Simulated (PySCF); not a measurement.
Gas-phase reaction: 2 Si(OH)₄ + HSiNH₂ ⇌ 5 H₂O + Si₃O₃ + NH

Energies from PySCF (xtb for GFN2), thermal terms from the rigid-rotor harmonic-oscillator model, ideal gas at 1 bar. † marks an energy on the PBE0/def2-TZVP geometry and frequencies; other levels use their own. MP2 and CCSD(T) freeze the core. Open shells (unrestricted): NH (multiplicity 3); the rest are closed-shell singlets. GFN2 has no spin-polarisation term. HSiNH₂, Si₃O₃: computed as isolated molecules; such fragments, hydroxides, amides, oligomers or adducts are transient or little studied in the gas. MP2 isn't extrapolated to the basis-set limit; its ΔH°(298 K) is 956.2 kJ in def2-SVP and 996.5 kJ in def2-TZVPP. CCSD(T) isn't extrapolated to the basis-set limit; its ΔH°(298 K) is 889.4 kJ in def2-SVP and 943.3 kJ in def2-TZVPP. The harmonic model lacks anharmonicity and excited electronic states, which grow with temperature; levels with a mode under 35 cm⁻¹ are left out. Internal rotation in Si(OH)₄, HSiNH₂ is treated as a harmonic vibration of one conformer, which makes the entropy rough. Soft modes under 120 cm⁻¹ make the harmonic entropy rough for Si₃O₃.

ΔH° and ΔS° at 298 K: CCSD(T)/def2-SVP† 889 kJ, 551 J/K; CCSD(T)/def2-TZVPP† 943 kJ, 551 J/K; GFN2-xTB 1144 kJ, 537 J/K; MP2/def2-SVP† 956 kJ, 551 J/K; MP2/def2-TZVPP† 996 kJ, 551 J/K; PBE/def2-SVP 970 kJ, 550 J/K.

Task: With the heat capacities included, give log10 K (1 bar) at 1000, 1200, 1800, 2000, 2500 K from CCSD(T)/def2-SVP†, CCSD(T)/def2-TZVPP†, GFN2-xTB, MP2/def2-SVP†, MP2/def2-TZVPP†, PBE/def2-SVP.

Result: 
| T (K) | CCSD(T)/def2-SVP† | CCSD(T)/def2-TZVPP† | GFN2-xTB | MP2/def2-SVP† | MP2/def2-TZVPP† | PBE/def2-SVP |
|---|---|---|---|---|---|---|
| 1000 | -18.3 | -21.1 | -32.4 | -21.8 | -23.9 | -22.6 |
| 1200 | -10.8 | -13.2 | -22.8 | -13.7 | -15.5 | -14.5 |
| 1800 | 1.3 | -0.3 | -7.0 | -0.7 | -1.8 | -1.2 |
| 2000 | 3.6 | 2.2 | -3.9 | 1.9 | 0.8 | 1.4 |
| 2500 | 7.7 | 6.6 | 1.5 | 6.3 | 5.5 | 5.9 |
